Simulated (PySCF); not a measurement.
Gas-phase reaction: H3SiN(CH3)2 + 3 N2H2 + 2 Si2H5 ⇌ 2 CH3NH2 + 5 H2SiNH

Method: PySCF energies (xtb for GFN2) plus ideal-gas RRHO corrections (1 bar). † marks an energy on the PBE0/def2-TZVP geometry and frequencies; other levels use their own. MP2 freezes the core. Open shells (unrestricted): Si2H5 (multiplicity 2); the rest are closed-shell singlets. GFN2 has no spin-polarisation term. B3LYP is the form with VWN-RPA correlation. Si2H5, H2SiNH: computed as isolated molecules; such fragments, hydroxides, amides, oligomers or adducts are transient or little studied in the gas. MP2 isn't extrapolated to the basis-set limit.

| level | ΔH°(298 K), kJ |
|---|---|
| B3LYP/def2-TZVP† | -238 |
| GFN2-xTB | … |
| MP2/def2-SVP† | … |
| MP2/def2-TZVPP† | … |
| PBE0/def2-TZVP | -167 |
| r2SCAN/def2-TZVP† | -212 |

### Question
What belongs in the gaps?

### Answer

- GFN2-xTB, ΔH°(298 K), kJ: -855
- MP2/def2-SVP†, ΔH°(298 K), kJ: -162
- MP2/def2-TZVPP†, ΔH°(298 K), kJ: -305
